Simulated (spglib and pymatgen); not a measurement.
```cif
data_Ba8Cd4S12
_chemical_formula_sum 'Ba8 Cd4 S12'
_space_group_name_H-M_alt 'Pnma'
_space_group_IT_number 62
_space_group_name_Hall '-P 2ac 2n'
_cell_length_a 9.02697
_cell_length_b 4.38332
_cell_length_c 17.44619
_cell_angle_alpha 90.000
_cell_angle_beta 90.000
_cell_angle_gamma 90.000
loop_
_atom_site_label
_atom_site_type_symbol
_atom_site_symmetry_multiplicity
_atom_site_Wyckoff_symbol
_atom_site_fract_x
_atom_site_fract_y
_atom_site_fract_z
_atom_site_occupancy
Ba1 Ba 4 c 0.26499 0.25000 0.45783 1
Ba2 Ba 4 c 0.08082 0.75000 0.21526 1
Cd1 Cd 4 c 0.37901 0.25000 0.13110 1
S1 S 4 c 0.01494 0.75000 0.40361 1
S2 S 4 c 0.12183 0.25000 0.07268 1
S3 S 4 c 0.31841 0.25000 0.27446 1
```

Q: Do the factor-group analysis of the Γ-point phonons.

A: Point group mmm, 24 atoms in the primitive cell, 72 modes. Γ = 12Ag + 6B1g + 12B2g + 6B3g + 6Au + 12B1u + 6B2u + 12B3u. Acoustic: B1u + B2u + B3u. IR active: 11B1u + 5B2u + 11B3u. Raman active: 12Ag + 6B1g + 12B2g + 6B3g. Silent: 6Au. (Labels as in phonopy's character tables, standard setting.)

Coordinates from mp-18309 of the Materials Project (computed, not measured). Worked out with spglib and pymatgen to 0.01 Å.
